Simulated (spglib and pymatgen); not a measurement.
```cif
data_Ge12Pd12Tb12
_chemical_formula_sum 'Tb12 Ge12 Pd12'
_space_group_name_H-M_alt 'Imm2'
_space_group_IT_number 44
_space_group_name_Hall 'I 2 -2'
_cell_length_a 4.42652
_cell_length_b 21.17514
_cell_length_c 7.64661
_cell_angle_alpha 90.000
_cell_angle_beta 90.000
_cell_angle_gamma 90.000
loop_
_atom_site_label
_atom_site_type_symbol
_atom_site_symmetry_multiplicity
_atom_site_Wyckoff_symbol
_atom_site_fract_x
_atom_site_fract_y
_atom_site_fract_z
_atom_site_occupancy
Tb1 Tb 2 a 0.00000 0.00000 0.46480 1
Tb2 Tb 4 d 0.00000 0.33380 0.46480 1
Tb3 Tb 2 b 0.50000 0.00000 0.04790 1
Tb4 Tb 4 d 0.00000 0.16730 0.54160 1
Ge1 Ge 4 d 0.00000 0.06470 0.84520 1
Ge2 Ge 4 d 0.00000 0.23480 0.16400 1
Ge3 Ge 4 d 0.50000 0.09410 0.34460 1
Pd1 Pd 4 d 0.00000 0.10400 0.17320 1
Pd2 Pd 4 d 0.50000 0.23370 0.33450 1
Pd3 Pd 4 d 0.00000 0.42830 0.17630 1
```

### Question
List the strongest reflections for neutron radiation (λ = 1.5401 Å).

### Answer
Simulated powder pattern, neutron, λ = 1.5401 Å (kinematic, ideal powder, no thermal factors, coherent scattering alone; the 30 strongest lines at most, above 1 %, up to 2θ = 90°):

| 2θ (°) | I/Imax (%) | hkl |
|---|---|---|
| 33.43 | 30 | (132) |
| 34.52 | 100 | (161) |
| 34.55 | 41 | (062) |
| 40.05 | 26 | (091) |
| 40.72 | 49 | (200) |
| 40.81 | 80 | (103) |
| 48.57 | 12 | (163) |
| 49.90 | 10 | (192) |
| 51.75 | 12 | (0 12 0) |
| 54.44 | 37 | (262) |
| 54.53 | 14 | (064) |
| 58.44 | 28 | (291) |
| 62.02 | 12 | (035) |
| 66.38 | 43 | (194)+(1 14 1) |
| 67.38 | 8.7 | (0 15 1) |
| 67.85 | 15 | (2 12 0) |
| 67.91 | 22 | (1 12 3) |
| 69.49 | 9.0 | (332) |
| 70.14 | 31 | (361) |
| 70.24 | 20 | (264) |
| 70.29 | 9.6 | (165) |
| 74.17 | 32 | (303) |
| 74.35 | 8.6 | (006) |
| 74.74 | 38 | (1 15 2) |
| 76.88 | 18 | (235) |
| 79.31 | 7.5 | (136) |
| 79.94 | 8.9 | (066) |
| 81.81 | 14 | (2 15 1) |
| 88.19 | 16 | (400) |
| 88.41 | 14 | (206) |

Coordinates from mp-1189420 of the Materials Project (computed, not measured). Analysis: spglib and pymatgen, 0.01 Å.
